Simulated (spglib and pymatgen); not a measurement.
# Ba(MnAs)$_{2}$ in I4/mmm

```cif
data_As4Ba2Mn4
_chemical_formula_sum 'Ba2 Mn4 As4'
_space_group_name_H-M_alt 'I4/mmm'
_space_group_IT_number 139
_space_group_name_Hall '-I 4 2'
_cell_length_a 4.26368
_cell_length_b 4.26368
_cell_length_c 13.38097
_cell_angle_alpha 90.000
_cell_angle_beta 90.000
_cell_angle_gamma 90.000
loop_
_atom_site_label
_atom_site_type_symbol
_atom_site_symmetry_multiplicity
_atom_site_Wyckoff_symbol
_atom_site_fract_x
_atom_site_fract_y
_atom_site_fract_z
_atom_site_occupancy
Ba1 Ba 2 a 0.00000 0.00000 0.00000 1
Mn1 Mn 4 d 0.00000 0.50000 0.25000 1
As1 As 4 e 0.00000 0.00000 0.36192 1
```

**Question.** What layers does a cut along (001) meet, and what is the surface unit cell?

**Answer.** Surface mesh 4.264 Å × 4.264 Å, angle 90.0°, area 18.18 Å². The stacking repeats (up to a lateral shift) every 6.690 Å. Layers (atoms within 0.1 Å grouped), per mesh:

```
layer  height (Å)  atoms  gap to next (Å)
-----  ----------  -----  ---------------
1            0.00     As             1.50
2            1.50    Mn2             1.50
3            3.00     As             1.85
4            4.84     Ba             1.85
```

Coordinates from mp-15608 of the Materials Project (computed, not measured). Worked out with spglib and pymatgen to 0.01 Å.
